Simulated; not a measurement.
# Ag(110) / 3 layers Ir(110) / Ag(110): resistance against film thickness

Aim: what a thin film of another metal adds to the resistance, first Ag(110) / 3 layers Ir(110) / Ag(110).

Program: an electronic-structure code. Level of theory: plane-wave DFT, PBE, PAW files; ballistic transport by layer matching (Landauer), zero bias; PAW set soft_1, in the first sound run; inputs show where later runs differ. Results are calculated unless marked as measured.

### Step 1. Starting point

The cell holds 16 atoms: 13 Ag and 3 Ir. Its edges and angles: a = 2.889 Å, b = 4.086 Å, c = 22.376 Å, α = 90.0°, β = 90.0°, γ = 90.0°. It derives from Ag and Ir. Regions: lead, 13 atoms (13 Ag); films, 3 atoms (3 Ir). The structure is stacked along c, and the current runs across the ab planes.

### Step 2. With 3 layers

The film is laid into the lead at the lead's in-plane lattice, and the cell closes on the lead's own image. The mesh across the current, 26×18, is finer than the density's, because channels open and close sharply across the zone. Energies from -1 to 1 eV in steps of 0.036 eV cover the slope of the Fermi function at 300 K, so the program can form a conductance.

The input, input.yaml:

```yaml
crystal:
  lattice:
    - [2.8893797293, 0.0, 0.0]
    - [0.0, 4.0862, 0.0]
    - [0.0, 0.0, 22.3762017582]
  atoms:
    - { symbol: Ag, position: [0.0, 0.0, 0.0322818385] }
    - { symbol: Ag, position: [0.5, 0.5, 0.0968455156] }
    - { symbol: Ag, position: [0.0, 0.0, 0.1614091927] }
    - { symbol: Ag, position: [0.5, 0.5, 0.2259728698] }
    - { symbol: Ag, position: [0.0, 0.0, 0.2905365469] }
    - { symbol: Ag, position: [0.5, 0.5, 0.355100224] }
    - { symbol: Ir, position: [0.0, 0.0, 0.4141607621] }
    - { symbol: Ir, position: [0.5, 0.5, 0.4677181615] }
    - { symbol: Ir, position: [0.0, 0.0, 0.5212755608] }
    - { symbol: Ag, position: [0.5, 0.5, 0.580336099] }
    - { symbol: Ag, position: [0.0, 0.0, 0.644899776] }
    - { symbol: Ag, position: [0.5, 0.5, 0.7094634531] }
    - { symbol: Ag, position: [0.0, 0.0, 0.7740271302] }
    - { symbol: Ag, position: [0.5, 0.5, 0.8385908073] }
    - { symbol: Ag, position: [0.0, 0.0, 0.9031544844] }
    - { symbol: Ag, position: [0.5, 0.5, 0.9677181615] }
kpoints:
  mp_grid: { grid: [13, 9, 2] }
hamiltonian:
  xc: pbe
  pseudopotentials: { kind: paw, paw: { folder: soft_1 } }
scf:
  occupations: { method: fermi_dirac, width: 0.1 }
output:
  transmission: { leads: [[0, 1]], kmesh: [26, 18], e_range: [-1.0, 1.0], de: 0.036 }
  write_potential: true
  write_density: true
  volumetric_format: npy
  elf: true
```

Command:

```
$ dft run input.yaml --threads 4 --pin off --max-ram 8192MiB --backend cpu --events-out ev --progress --plain --runs-dir out
```

Numbers of over 12 decimals in the logs are rounded to 6 here.

What it wrote:

```text
Engine: dft, x86_64-unknown-linux-gnu
Pseudopotentials: kind: paw
Pseudopotential: Ag, paw, valence charge 19, recommended cutoff 420 eV (normal), soft_1/Ag.paw
Pseudopotential: Ir, paw, valence charge 17, recommended cutoff 420 eV (normal), soft_1/Ir.paw
Functional definition: PBE
  parameter kappa = 0.804
  parameter beta = 0.066725
  exchange = pbe_x(kappa = kappa, mu = beta*pi^2/3)
  correlation = pbe_c(beta = beta)
Crystal: 16 atoms, lattice volume = 264.186 Å³
Basis set: ecut = 420 eV, 5163 PW (Γ)
Bands: 179, of which v1, the nominal top of the filled ones, is band 149 counted from 1 (148 counted from 0)
Symmetry: 8 space group operations
Space group: Pmmm (ITA 47), of the structure as read, at distance tolerance 6.4e-5 Å
k-points: 70 of 234
Non-local potential: Ag, projectors of the file, l = 0: 3, l = 1: 2, l = 2: 2, l = 3: 1
Non-local potential: Ir, projectors of the file, l = 0: 3, l = 1: 2, l = 2: 2, l = 3: 1
PAW form: soft (Blöchl's): semilocal exchange-correlation on the pseudo side does not see the compensation charge
PAW one-centre angular grid: Ag, 590 points (default); XC on 64 Gauss nodes
PAW one-centre angular grid: Ir, 590 points (default); XC on 64 Gauss nodes
Initial density: superposition of atomic densities (chi_scale 0.1, normalization cell, long waves of neutral atoms (reshape's long-wave potential 7.24 eV rms, cloud 2.86 Å wide))
Initial wavefunctions: pseudopotential atomic-orbital guess
Functional: x = pbe(κ = 0.804, μ = 0.219515), c = pbe(β = 0.066725)
SCF iter   1: F=—  HF=-134489.189764 eV  |F-HF|=—  |Δ(HF+E_count)|=         —  Δρ=6.43e-2  dr2=1.52e1  ethr=3.10e-3  ⟨swp⟩=4.3  Hψ=37200  notcnv=0  defer=419
preconditioner: auto → Kerker (q_TF=auto, 2.784 Å⁻¹)  [metal: Δε(μ)=0.000 eV  Ē_g=9.841 eV  σ=0.100 eV  W_gap=0.00  n_scr=98 (ndim 8)  ℏωp=29.8 eV  f_vac=0.000  D(μ)=7.91/eV (n_scr^D=52)]
SCF iter   2: F=—  HF=-134486.820305 eV  |F-HF|=—  |Δ(HF+E_count)|=    2.37e0  Δρ=3.16e-2  dr2=5.00e0  ethr=3.10e-3  ⟨swp⟩=2.1  Hψ=15890  notcnv=0  defer=1151
SCF iter   3: F=—  HF=-134486.026776 eV  |F-HF|=—  |Δ(HF+E_count)|=   7.94e-1  Δρ=7.02e-3  dr2=1.41e0  ethr=1.68e-3  ⟨swp⟩=2.3  Hψ=17918  notcnv=0  defer=1151
SCF iter   4: F=—  HF=-134485.995127 eV  |F-HF|=—  |Δ(HF+E_count)|=   3.16e-2  Δρ=2.68e-3  dr2=4.32e-1  ethr=4.74e-4  ⟨swp⟩=1.1  Hψ=14436  notcnv=0  defer=1137
SCF iter   5: F=—  HF=-134485.977666 eV  |F-HF|=—  |Δ(HF+E_count)|=   1.75e-2  Δρ=1.10e-3  dr2=6.41e-2  ethr=1.45e-4  ⟨swp⟩=1.0  Hψ=11371  notcnv=0  defer=1137
SCF iter   6: F=—  HF=-134485.974986 eV  |F-HF|=—  |Δ(HF+E_count)|=   2.68e-3  Δρ=5.97e-4  dr2=7.70e-3  ethr=2.15e-5  ⟨swp⟩=1.1  Hψ=11379  notcnv=0  defer=1137
SCF iter   7: F=—  HF=-134485.975019 eV  |F-HF|=—  |Δ(HF+E_count)|=   3.21e-5  Δρ=2.69e-4  dr2=9.71e-4  ethr=2.58e-6  ⟨swp⟩=1.0  Hψ=11371  notcnv=0  defer=1137
SCF iter   8: F=—  HF=-134485.974988 eV  |F-HF|=—  |Δ(HF+E_count)|=   3.03e-5  Δρ=8.73e-5  dr2=9.42e-5  ethr=3.26e-7  ⟨swp⟩=1.2  Hψ=12019  notcnv=0  defer=1137
SCF iter   9: F=—  HF=-134485.974975 eV  |F-HF|=—  |Δ(HF+E_count)|=   1.36e-5  Δρ=2.16e-5  dr2=1.43e-5  ethr=3.16e-8  ⟨swp⟩=2.0  Hψ=16268  notcnv=0  defer=1141
SCF iter  10: F=—  HF=-134485.974974 eV  |F-HF|=—  |Δ(HF+E_count)|=   5.47e-7  Δρ=9.61e-6  dr2=8.50e-7  ethr=4.81e-9  ⟨swp⟩=1.0  Hψ=11374  notcnv=0  defer=1141
SCF iter  11: F=—  HF=-134485.974974 eV  |F-HF|=—  |Δ(HF+E_count)|=   6.68e-8  Δρ=3.62e-6  dr2=1.69e-7  ethr=2.85e-10  ⟨swp⟩=2.4  Hψ=17096  notcnv=0  defer=1141
SCF iter  12: F=-134485.974974 eV  HF=-134485.974974 eV  |F-HF|=3.73e-8  |Δ(HF+E_count)|=   1.20e-8  Δρ=1.22e-6  dr2=3.95e-8  ethr=3.36e-11  ⟨swp⟩=8.4  Hψ=42308  notcnv=0
SCF 1 converged in 12 iterations: F = -134485.974974 eV  dr2 = 3.95e-8
  greatest PAW one-centre occupation: 1.002 electrons in one spin orbital (limit 2), on the Ag atom at site 9 (counted from 0), in its partial waves of l = 0
transmission: 448 of 4480 steps passed
transmission: 896 of 4480 steps passed
[...]
transmission: 4480 of 4480 steps passed
SCF converged after 12 iterations
Free energy (F): -134485.974974 eV
Harris-Foulkes:  -134485.974974 eV  (|F-HF|=3.73e-8)
Internal energy: -134485.695135 eV  (E = F + TS)
E sigma→0 (E₀):  -134485.835054 eV
Entropy (-TS):   -0.279839 eV (-17.490 meV/atom)
Fermi energy:    18.565363 eV
--- Per-component energies (eV) ---
  E_band       = -3347.343646
  E_kinetic    = 7704.337716
  E_local      = -30670.596073  (includes V_loc(G=0)·N_el)
  E_nonlocal   = 982.344846
  E_hartree    = 14683.148476
  E_xc         = -2761.019031
  E_vxc        = -3390.886461  (∫ρ·V_xc dr)
  E_paw        = -79213.334760  (= ΣΔE_a)
  E_vpaw       = -7338.850746  (= ΣTr[D̂ρ^β])
  E_aug_tail   = 0.005942  (compensation charges beyond the density's cutoff)
  E_ewald      = -45210.582251
  E_smearing   = -0.279839  (= −TS)
  E_closure    = -0.000000  (closes the sum)
  Σ components = -134485.974974   (vs F -134485.974974, Δ=0.00e0)
--- Band table (eV; the first three rows and the last of 70) ---
  k-point 0: bands = [... 145 lower, 17.1923, 17.3458, 17.5688, 17.8729, 18.6947, 18.8695, 19.1227, 19.6422, ... 26 higher]
  k-point 1: bands = [... 145 lower, 17.3458, 17.5585, 17.8012, 17.8189, 17.8729, 18.6947, 19.6422, 20.1643, ... 26 higher]
  k-point 2: bands = [... 145 lower, 17.1121, 17.1556, 17.3995, 18.0622, 18.7651, 18.8522, 19.1174, 19.2602, ... 26 higher]
  k-point 69: bands = [... 145 lower, 19.0232, 19.1854, 19.2495, 19.4521, 19.9729, 20.1438, 20.5877, 21.2930, ... 26 higher]
--- Transmission ---
  basis      : 101 plane waves across, 32 finite elements along
  points     : 140, standing for a mesh of 26 x 18
  filling    : by the input's occupations and mesh, since the crystals that have channels conduct as metals do. If one of these is a semiconductor, that mesh has misplaced its level
  energies   : 56 from -1.000000 to 0.980000 eV about the Fermi level, 0.036000 eV apart; the leads are filled to 0.000000 eV, and channels, transmission and decay are at 0.008000 eV
  crystal 0  : Ag1, at the sites [0, 1], period 1.4447 Å, over 18.78 Å; its Hamiltonian steps by up to 0.2 meV
    offset         : up to 0.0000 Å between an atom of the period and one for which it stands
    filled         : 17.9 meV over the level at which it is neutral
    channels       : 1.382479e0 a spin
    conductance    : 9.0571e14 S/m² at 300 K; may be off by some 0.0 % by where its bands' edges are placed, 4.8 % from the k-mesh, 0.2 % from the distance to neutral
    slowest decay  : 0.0687 /Å at (0.0769, 0.5000)
  junction   : crystal 0 to crystal 0, -0.70 to 20.23 Å
    transmission   : 6.466938e-1 a spin
    conductance    : 4.3730e14 S/m² at 300 K (4.2035e14 on every other point, 4.3616e14 on every other energy)
    error estimate : 0.3 % from the energy spacing and 0.0 % from band edges of the leads and from resonances (wavevectors taken as independent; lower de), 7.6 % from the k-mesh, 0.2 % from the steps of its leads' Hamiltonians or their offsets (lay more layers), 0.9 % from the distance to neutral
    resistance     : 1.1827e-3 Ω µm² beyond half of each lead's own
```

Elapsed: 7.1 min, on 4 threads of Intel Xeon Platinum 8223CL at 3.00GHz (Skylake/Cascade Lake), shared host; peak memory 2.6 GiB.

The column dr2 measures how far the density is from self-consistency, as an energy; F and HF (Harris–Foulkes) agree once it is small.

Numbers from this step:

```
free energy                                                                : -134485.9750 eV
energy at zero smearing                                                    : -134485.8351 eV
Fermi energy                                                               : 18.57 eV
cell area                                                                  : 11.81 Å²
step of the lead's potential                                               : 0.2 meV
ballistic conductance of the lead                                          : 9.06e14 S/m²
estimated errors of the lead's conductance                                 : 0, 4.8, 0.2 % (band edges, k-mesh, distance from neutral)
lead conductance per cell                                                  : 1.380 G₀
conductance of the junction                                                : 4.37e14 S/m²
junction conductance per cell                                              : 0.6664 G₀
estimated errors of the junction's conductance                             : 0.3, 0, 7.6, 0.2, 0.9 % (energy step, band edges, k-mesh, leads' steps, distance from neutral)
area resistance that the stack adds (contact term taken off, spin by spin) : 1.183 fΩ m²
```

Per spin. Table of transmission, zone mean by energy, zero at the Fermi level:

| energy (eV) | transmission, zone mean |
| --- | --- |
| -1.000 | 0.823 |
| -0.928 | 0.862 |
| -0.856 | 0.892 |
| -0.784 | 0.926 |
| -0.748 | 0.939 |
| -0.712 | 0.926 |
| -0.676 | 0.936 |
| -0.604 | 0.903 |
| -0.532 | 0.882 |
| -0.460 | 0.848 |
| -0.388 | 0.841 |
| -0.316 | 0.812 |
| -0.244 | 0.792 |
| -0.172 | 0.728 |
| -0.100 | 0.724 |
| -0.028 | 0.677 |
| 0.008 | 0.647 |
| 0.080 | 0.640 |
| 0.152 | 0.647 |
| 0.224 | 0.682 |
| 0.296 | 0.685 |
| 0.368 | 0.708 |
| 0.440 | 0.724 |
| 0.512 | 0.747 |
| 0.584 | 0.768 |
| 0.656 | 0.802 |
| 0.692 | 0.802 |
| 0.728 | 0.809 |
| 0.764 | 0.808 |
| 0.836 | 0.807 |
| 0.908 | 0.791 |
| 0.980 | 0.767 |

Per spin. Open channels, zone mean, lead against energy, zero at the Fermi level:

| energy (eV) | open channels, zone mean, lead |
| --- | --- |
| -1.000 | 1.18 |
| -0.928 | 1.18 |
| -0.856 | 1.21 |
| -0.784 | 1.23 |
| -0.712 | 1.23 |
| -0.676 | 1.23 |
| -0.604 | 1.24 |
| -0.532 | 1.31 |
| -0.460 | 1.35 |
| -0.388 | 1.37 |
| -0.316 | 1.37 |
| -0.244 | 1.37 |
| -0.172 | 1.35 |
| -0.100 | 1.37 |
| -0.028 | 1.37 |
| 0.008 | 1.38 |
| 0.080 | 1.37 |
| 0.152 | 1.40 |
| 0.224 | 1.43 |
| 0.296 | 1.43 |
| 0.368 | 1.45 |
| 0.440 | 1.45 |
| 0.512 | 1.42 |
| 0.584 | 1.42 |
| 0.656 | 1.43 |
| 0.692 | 1.44 |
| 0.764 | 1.46 |
| 0.836 | 1.45 |
| 0.908 | 1.44 |
| 0.980 | 1.43 |

Transmission over k1 and k2. At 0.0080 eV from the Fermi level.

Values, 12 rows by 16 columns, each cell a mean:
```
0.47 0.36 0.59 0.91 1.01 1.03 1.20 0.64 0.34 0.96 1.17 1.00 1.00 0.87 0.37 0.41
0.14 0.24 0.64 0.29 0.54 0.94 1.28 1.17 1.06 1.25 1.17 0.80 0.40 0.55 0.37 0.20
0.04 0.08 0.60 0.14 0.25 0.83 0.69 1.13 1.22 1.01 0.66 0.67 0.14 0.48 0.28 0.05
0.23 0.49 0.49 0.28 0.66 0.89 0.97 0.65 0.77 0.87 0.93 0.83 0.54 0.43 0.33 0.52
0.33 0.39 0.50 0.64 0.75 0.91 0.42 0.96 0.94 0.84 0.54 0.86 0.67 0.74 0.30 0.34
0.17 0.54 0.83 0.25 0.68 0.80 0.66 0.96 0.95 0.89 0.67 0.76 0.57 0.46 0.70 0.37
0.18 0.25 0.52 0.46 0.73 0.88 0.41 0.97 0.94 0.84 0.52 0.83 0.63 0.61 0.25 0.21
0.36 0.65 0.48 0.51 0.76 0.92 0.80 0.58 0.64 0.79 0.84 0.87 0.67 0.58 0.40 0.65
0.05 0.06 0.55 0.15 0.35 0.84 0.81 1.15 1.28 1.04 0.75 0.72 0.23 0.45 0.22 0.05
0.07 0.17 0.69 0.15 0.32 0.88 0.97 1.14 1.11 1.13 0.91 0.70 0.18 0.49 0.41 0.11
0.36 0.32 0.54 0.73 0.91 1.02 1.35 0.91 0.68 1.15 1.26 0.97 0.85 0.77 0.30 0.36
0.77 0.35 0.56 1.29 1.15 1.06 0.91 0.12 0.00 0.36 1.12 1.03 1.24 1.08 0.37 0.49
```
Columns: k1 (b1) from -0.5 to 0.462; rows upwards: k2 (b2) from -0.5 to 0.444.

Open channels over k1 and k2. At 0.0080 eV from the Fermi level.

Values, 12 rows by 16 columns, each cell a mean:
```
2.00 1.74 1.85 2.00 2.00 2.00 2.00 1.18 0.67 1.69 2.00 2.00 2.00 2.00 1.72 1.87
1.74 1.08 1.18 1.54 2.00 2.00 2.00 2.00 2.00 2.00 2.00 2.00 1.95 1.33 1.05 1.21
1.62 1.00 1.00 1.00 1.05 1.67 1.95 2.00 2.00 2.00 1.82 1.46 1.00 1.00 1.00 1.00
1.62 1.00 1.00 1.00 1.00 1.00 1.28 1.33 1.33 1.33 1.15 1.00 1.00 1.00 1.00 1.00
1.62 1.00 1.00 1.00 1.00 1.00 1.00 1.00 1.00 1.00 1.00 1.00 1.00 1.00 1.00 1.00
1.62 1.00 1.00 1.00 1.00 1.00 1.00 1.00 1.00 1.00 1.00 1.00 1.00 1.00 1.00 1.00
1.62 1.00 1.00 1.00 1.00 1.00 1.00 1.00 1.00 1.00 1.00 1.00 1.00 1.00 1.00 1.00
1.62 1.00 1.00 1.00 1.00 1.00 1.00 1.00 1.00 1.00 1.00 1.00 1.00 1.00 1.00 1.00
1.62 1.00 1.00 1.00 1.03 1.33 1.90 2.00 2.00 2.00 1.64 1.23 1.00 1.00 1.00 1.00
1.62 1.00 1.00 1.21 1.69 2.00 2.00 2.00 2.00 2.00 2.00 1.90 1.62 1.00 1.00 1.00
2.00 1.49 1.69 2.00 2.00 2.00 2.00 1.59 1.33 1.85 2.00 2.00 2.00 2.00 1.44 1.74
2.00 2.00 2.00 2.00 2.00 2.00 1.69 0.26 0.00 0.72 2.00 2.00 2.00 2.00 2.00 2.00
```
Columns: k1 (b1) from -0.5 to 0.462; rows upwards: k2 (b2) from -0.5 to 0.444.

Valence density in the ca plane at fractional y = 0.000, with atoms of Ag and Ir within 0.2 Å of it. It is the smooth field of the valence electrons, not physical close to the nuclei.

Ten even steps from '0' (0 e/Å³) to '9' (21 e/Å³), each cell a mean:
```
75100014751000147410001332000243100015730000
21000001210000012100000111000111000001210000
00000000000000000000000000000000000000000000
00000000000000000000000000000000000000000000
00000000000000000000000000000000000000000000
10000000000000001000000000000000000000100000
43000002430000024300001231000232100013420000
96100015961000159610002442001344100016951000
```
Columns run along c (16.0 Å, from fractional 0.03 to 0.74 of the cell), rows up along a (2.9 Å). Atoms in or near the plane, at fractional coordinates: Ag at (0.03, 0.00), Ag at (0.16, 0.00), Ag at (0.29, 0.00), Ir at (0.41, 0.00), Ir at (0.52, 0.00), Ag at (0.64, 0.00).

Electrostatic potential energy in the ca plane at fractional y = 0.000, with atoms of Ag and Ir within 0.2 Å of it. With pseudopotentials it is smooth inside the atoms' cores, unlike the true potential.

Ten even steps from '0' (-49 eV) to '9' (22 eV), each cell a mean:
```
76689966765898667668972001685100289866756998
55799976557999765679985224897423699975568999
78999998889999987899998778999877899998889999
99999999999999999999999999999999999999999999
89999999999999999999999889999988999999999999
66899987668999876789997556898645799986678999
65689965656999656569983002786201489865657998
97589866865898669668971000584000279857966898
```
Columns run along c (16.0 Å, from fractional 0.03 to 0.74 of the cell; values clipped at the 3rd and 97th percentile), rows up along a (2.9 Å). Atoms in or near the plane, at fractional coordinates: Ag at (0.03, 0.00), Ag at (0.16, 0.00), Ag at (0.29, 0.00), Ir at (0.41, 0.00), Ir at (0.52, 0.00), Ag at (0.64, 0.00).

ELF in the ca plane at fractional y = 0.000, with atoms of Ag and Ir within 0.2 Å of it. It is the smooth field of the valence electrons, not physical close to the nuclei.

Values, 5 rows by 16 columns, each cell a mean:
```
0.54 0.19 0.41 0.50 0.18 0.46 0.46 0.24 0.55 0.45 0.46 0.54 0.23 0.48 0.44 0.19
0.26 0.17 0.22 0.25 0.16 0.23 0.23 0.21 0.35 0.27 0.27 0.35 0.21 0.24 0.23 0.16
0.17 0.16 0.17 0.17 0.16 0.16 0.16 0.20 0.32 0.22 0.23 0.31 0.20 0.16 0.16 0.16
0.35 0.17 0.28 0.33 0.17 0.30 0.30 0.22 0.44 0.33 0.34 0.43 0.22 0.31 0.29 0.17
0.62 0.21 0.46 0.58 0.19 0.51 0.52 0.25 0.52 0.47 0.47 0.52 0.24 0.55 0.49 0.19
```
Columns run along c (16.0 Å, from fractional 0.03 to 0.74 of the cell), rows up along a (2.9 Å). Atoms in or near the plane, at fractional coordinates: Ag at (0.03, 0.00), Ag at (0.16, 0.00), Ag at (0.29, 0.00), Ir at (0.41, 0.00), Ir at (0.52, 0.00), Ag at (0.64, 0.00).

The lead's potential steps by 0.2 meV from period to period, small in itself. The program estimates the junction's conductance to 7.6 % from the k-mesh, 0.9 % from the leads' distance from neutral and 0.2 % from their steps.

By hand: 1/G − 1/G_lead = 1/0.4373 − 1/0.9057 = 1.18 fΩ m² with G in 10¹⁵ S/m².

(Continued in part 2 of 3.)

[Logs are printed without paths, hosts, clocks, repeated set-up lines and the standing remarks that a program may print on its own settings, such as how far it seeks lower states.]

[Hosts, paths, dates, database ids (printed as entryN), source tags and the programs' standing remarks are cut or masked in the printed files.]
